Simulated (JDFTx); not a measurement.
An input for a modified build of JDFTx (ScCu(100), CANDLE, water, 2 M KCl; bohr, hartree) and the course of its log:

```
lattice \
  6.1243567055 0.0000000000 0.0000000000 \
  0.0000000000 6.1243567055 0.0000000000 \
  0.0000000000 0.0000000000 42.5188378041
coords-type Lattice
ion Cu 0.0000000000 0.0000000000 -0.0720193330 0
ion Cu 0.0000000000 0.0000000000 0.0720193330 0
ion Sc 0.5000000000 0.5000000000 -0.1410858788 0
ion Sc 0.5000000000 0.5000000000 0.0000000000 0
ion Sc 0.5000000000 0.5000000000 0.1410858788 0
ion-species pseudo/cu_pbe_v1.2.upf
ion-species pseudo/sc_pbe_v1.upf
elec-cutoff 20 100
elec-ex-corr gga-PBE
coulomb-interaction Slab 001
coulomb-truncation-embed 0 0 0
kpoint-folding 6 6 1
elec-smearing Fermi 0.01
elec-n-bands 48
target-mu -0.076806
electronic-scf nIterations 100 energyDiffThreshold 1e-07
fluid LinearPCM
pcm-variant CANDLE
fluid-solvent H2O
fluid-cation K+ 2
fluid-anion Cl- 2
fluid-minimize nIterations 400 knormThreshold 1e-12
wavefunction read f0.wfns
elec-initial-eigenvals f0.eigenvals
elec-initial-fillings read f0.fillings
fluid-initial-state f0.fluidState
dump-name f0_u0.$VAR
dump End State Ecomponents EigStats BandEigs Forces ElecDensity IonicPositions Fillings Kpoints Dtot FluidDebug BoundCharge FluidDensity
```

```
[one cycle in 5 is shown, and the last three; fluid-solver lines are left out]
	FillingsUpdate:  mu: -0.076806000  nElectrons: 77.408787
SCF: Cycle:  0   G: -532.011234824220537   dG: +6.762e+00   |Residual|: 4.127e-01   |deigs|: 2.291e-06
	FillingsUpdate:  mu: -0.076806000  nElectrons: 72.386854
SCF: Cycle:  5   G: -538.508345460410055   dG: +1.312e-01   |Residual|: 1.882e-01   |deigs|: 1.198e-02
	FillingsUpdate:  mu: -0.076806000  nElectrons: 73.383566
SCF: Cycle: 10   G: -537.623372549861301   dG: -2.250e+00   |Residual|: 2.035e-01   |deigs|: 9.900e-03
	FillingsUpdate:  mu: -0.076806000  nElectrons: 74.918260
SCF: Cycle: 15   G: -536.069909996582851   dG: -2.699e-01   |Residual|: 2.433e-01   |deigs|: 2.472e-03
	FillingsUpdate:  mu: -0.076806000  nElectrons: 70.539373
SCF: Cycle: 20   G: -538.730238175460158   dG: -2.983e-02   |Residual|: 4.001e-02   |deigs|: 2.547e-03
	FillingsUpdate:  mu: -0.076806000  nElectrons: 70.547728
SCF: Cycle: 25   G: -538.689744835088504   dG: -6.503e-02   |Residual|: 4.200e-02   |deigs|: 1.147e-02
	FillingsUpdate:  mu: -0.076806000  nElectrons: 72.353096
SCF: Cycle: 30   G: -538.498345846434063   dG: -6.828e-02   |Residual|: 8.895e-02   |deigs|: 3.248e-03
	FillingsUpdate:  mu: -0.076806000  nElectrons: 94.195452
SCF: Cycle: 35   G: -492.746571782126011   dG: +4.231e+01   |Residual|: 1.465e+00   |deigs|: 1.918e+01
	FillingsUpdate:  mu: -0.076806000  nElectrons: 95.666383
SCF: Cycle: 40   G: -469.500490646249773   dG: +5.240e+01   |Residual|: 1.912e+00   |deigs|: 2.826e-01
	FillingsUpdate:  mu: -0.076806000  nElectrons: 72.366632
SCF: Cycle: 45   G: -536.115165154832880   dG: -5.447e+02   |Residual|: 4.875e-01   |deigs|: 8.259e-01
	FillingsUpdate:  mu: -0.076806000  nElectrons: 71.765401
SCF: Cycle: 50   G: -538.674779576842298   dG: +5.916e-02   |Residual|: 1.116e-01   |deigs|: 5.168e-03
	FillingsUpdate:  mu: -0.076806000  nElectrons: 80.665925
SCF: Cycle: 55   G: +41.873050006920224   dG: -4.660e+02   |Residual|: 5.978e+00   |deigs|: 4.154e+00
	FillingsUpdate:  mu: -0.076806000  nElectrons: 39.958770
SCF: Cycle: 60   G: +194.743361311151460   dG: -1.091e+03   |Residual|: 6.032e+00   |deigs|: 1.817e+01
	FillingsUpdate:  mu: -0.076806000  nElectrons: 96.000000
SCF: Cycle: 65   G: -444.657224753616106   dG: +8.610e+01   |Residual|: 1.784e+00   |deigs|: 7.195e-01
	FillingsUpdate:  mu: -0.076806000  nElectrons: 79.680195
SCF: Cycle: 70   G: -115.507813968464362   dG: +3.393e+02   |Residual|: 6.294e+00   |deigs|: 4.983e-01
	FillingsUpdate:  mu: -0.076806000  nElectrons: 77.282797
SCF: Cycle: 75   G: -533.687273583120145   dG: +3.451e+00   |Residual|: 4.785e-01   |deigs|: 4.008e-02
	FillingsUpdate:  mu: -0.076806000  nElectrons: 96.000000
SCF: Cycle: 80   G: +351.757487199389516   dG: +6.678e+02   |Residual|: 7.543e+00   |deigs|: 6.572e+00
	FillingsUpdate:  mu: -0.076806000  nElectrons: 95.999912
SCF: Cycle: 85   G: -254.630370445978912   dG: +2.681e+02   |Residual|: 5.389e+00   |deigs|: 5.325e+00
	FillingsUpdate:  mu: -0.076806000  nElectrons: 84.260162
SCF: Cycle: 90   G: -494.934748675865933   dG: -7.512e+01   |Residual|: 9.316e-01   |deigs|: 8.702e-01
	FillingsUpdate:  mu: -0.076806000  nElectrons: 96.000000
SCF: Cycle: 95   G: -305.801038480923182   dG: -1.219e+01   |Residual|: 2.895e+00   |deigs|: 9.060e+01
	FillingsUpdate:  mu: -0.076806000  nElectrons: 43.492535
SCF: Cycle: 97   G: +406.554699692478323   dG: -7.293e+02   |Residual|: 4.629e+00   |deigs|: 5.484e+01
	FillingsUpdate:  mu: -0.076806000  nElectrons: 63.109664
SCF: Cycle: 98   G: -506.104756980984121   dG: -9.127e+02   |Residual|: 7.822e-01   |deigs|: 9.023e-01
	FillingsUpdate:  mu: -0.076806000  nElectrons: 66.088405
SCF: Cycle: 99   G: -532.803496001845474   dG: -2.670e+01   |Residual|: 8.289e-01   |deigs|: 9.136e-02
SCF: None of the convergence criteria satisfied after 100 iterations.
IonicMinimize: Iter:   0  G: -532.803496001845474  |grad|_K:  0.000e+00
IonicMinimize: Converged (|grad|_K<1.000000e-04).
```

This run gave no converged result. The electronic loop ended without meeting its threshold, so the last energy, electron count and forces aren't results.
